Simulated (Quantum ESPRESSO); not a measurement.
## Rb₂LiBiF₆ (changed cell): field gradients at the nuclei

```
BiLiRb2F6
1.0
    0.00000     4.47089     4.33809
    4.47089     0.00000     4.33809
    4.47089     4.47089     0.00000
Rb Li Bi F
2 1 1 6
Direct
  0.25000   0.25000   0.25000
  0.75000   0.75000   0.75000
  0.50000   0.50000   0.50000
  0.00000   0.00000   0.00000
  0.26223   0.26223   0.73777
  0.73777   0.73777   0.26223
  0.74494   0.25506   0.25506
  0.25506   0.74494   0.74494
  0.25506   0.74494   0.25506
  0.74494   0.25506   0.74494
```
The cell was made here from a computed Materials Project entry: strained by -2 % along the cube axis and by +1 % across it, atoms relaxed (PBE without dispersion, pw.x of a modified build of Quantum ESPRESSO, symmetry kept). The parent is Rb2LiBiF6 in Fm-3m; whether this form has been observed was not checked. Stability against distortions was not tested.

Computed: field gradients by a PBE PAW density (pw.x of Quantum ESPRESSO, JTH datasets) with the all-electron reconstruction of Petrilli and co-workers, 22.5 Ha, k-mesh 5×5×5 through Γ.

| site | site symmetry | Vzz (a.u.) | η_Q | ∣C_Q∣ (MHz) |
|---|---|---|---|---|
| Rb (atoms 1, 2) | -4m2 | under 0.02 | – | under 1.3 (⁸⁵Rb) |
| Li (atom 3) | 4/mmm | under 0.02 | – | under 0.19 (⁷Li) |
| Bi (atom 4) | 4/mmm | 0.054 | 0.00 | 6.55 (²⁰⁹Bi) |
| F1 (atoms 5, 6) | 4mm | 0.573 | 0.00 | – |
| F2 (atoms 7, 8, 9, 10) | m2m | 0.559 | 0.05 | – |

Quadrupole moments taken as inputs (sizes, barn, from the tables of PySCF and pymatgen): ⁸⁵Rb 0.276, ⁷Li 0.0401, ²⁰⁹Bi 0.516.

Principal values are ordered |Vxx| ≤ |Vyy| ≤ |Vzz|, η = (Vxx − Vyy)/Vzz, and C_Q = eQVzz/h is given by its size. Cores are frozen. Against all-electron runs on small test molecules, this scheme's |Vzz| missed by −6 to +4 % (−29 % in KF) on F. Bi had no test against all-electron runs. Spin–orbit coupling is left out, a limit on Bi.
